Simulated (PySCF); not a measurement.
Gas-phase reaction: Al2F6 + 2 C4H10 (isobutane) → 2 Al(CH3)2F + 2 CH3CHF2

Energies from PySCF, thermal terms from the rigid-rotor harmonic-oscillator model, ideal gas at 1 bar. † marks an energy on the PBE0/def2-TZVP geometry and frequencies; other levels use their own. 6-31G* has spherical d functions here. All species are closed-shell singlets. B3LYP is the form with VWN-RPA correlation. Al(CH3)2F: computed as isolated molecules; such fragments, hydroxides, amides, oligomers or adducts are transient or little studied in the gas.

| level | ΔH°(298 K), kJ |
|---|---|
| B3LYP/def2-TZVP† | ___ |
| HF/6-31G* | 966 |
| PBE/def2-SVP | ___ |
| LDA/def2-TZVP† | 882 |
| ωB97M-V/def2-TZVP† | ___ |
| ωB97X-V/def2-TZVP† | 904 |

Question: Some entries are withheld; supply them.

Answer: 
- B3LYP/def2-TZVP†, ΔH°(298 K), kJ: 876
- PBE/def2-SVP, ΔH°(298 K), kJ: 846
- ωB97M-V/def2-TZVP†, ΔH°(298 K), kJ: 907
